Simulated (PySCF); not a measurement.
Gas-phase reaction: 4 CH3SiH3 + C4H8 (trans-2-butene) = 4 ethylsilane

Method: PySCF energies plus ideal-gas RRHO corrections (1 bar). † marks an energy on the PBE0/def2-TZVP geometry and frequencies. MP2 and CCSD(T) freeze the core. All species are closed-shell singlets. MP2 isn't extrapolated to the basis-set limit; its ΔH°(298 K) is -41.5 kJ in def2-SVP and -29.8 kJ in def2-TZVPP. CCSD(T) isn't extrapolated to the basis-set limit. The harmonic model lacks anharmonicity and excited electronic states, which grow with temperature; levels with a mode under 35 cm⁻¹ are left out. Internal rotation in CH3SiH3, C4H8 (trans-2-butene), ethylsilane is treated as a harmonic vibration of one conformer, which makes the entropy rough.

```csv
level,"ΔE electronic, kJ","ΔH°(298 K), kJ","ΔS°(298 K), J/K","ΔG°(1600 K), kJ"
BLYP/def2-TZVP†,1,17,-121,208
CCSD(T)/def2-SVP†,-51,-35,-121,156
HF/def2-TZVP†,-13,4,-121,194
MP2/def2-SVP†,-58,-42,-121,149
PBE/def2-TZVP†,-33,-17,-121,174
PBE0/def2-SVP†,-59,-42,-121,148
LDA/def2-TZVP†,-72,-55,-121,135
ωB97X-V/def2-TZVP†,-52,-35,-121,155
```
ΔH° is lowest at LDA/def2-TZVP† and highest at BLYP/def2-TZVP†. No reference value is set beside these.
